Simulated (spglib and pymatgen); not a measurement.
KTeF5: orthorhombic, a = 4.6395 Å, b = 9.1003 Å, c = 11.2854 Å, α = 90.00°, β = 90.00°, γ = 90.00°.

Question: Give the spacings of the planes (1 -1 3) and (2 -2 1) and the angle between them.

Answer: d(1 -1 3) = 2.782 Å, d(2 -2 1) = 2.033 Å, angle between normals 37.3°; both lie in the zone [110].

Question: Compute d for (-2 1 3) and (031) and their interplanar angle.

Answer: d(-2 1 3) = 1.930 Å, d(031) = 2.929 Å, angle between normals 70.2°; both lie in the zone [-4 1 -3].

Question: Give the spacings of the planes (113) and (103) and the angle between them.

Answer: d(113) = 2.782 Å, d(103) = 2.922 Å, angle between normals 17.8°; both lie in the zone [3 0 -1].

The structure is the DFT-relaxed one (GGA, GGA+U or r2SCAN) of Materials Project entry mp-4648. By spglib and pymatgen, symprec 0.01 Å.
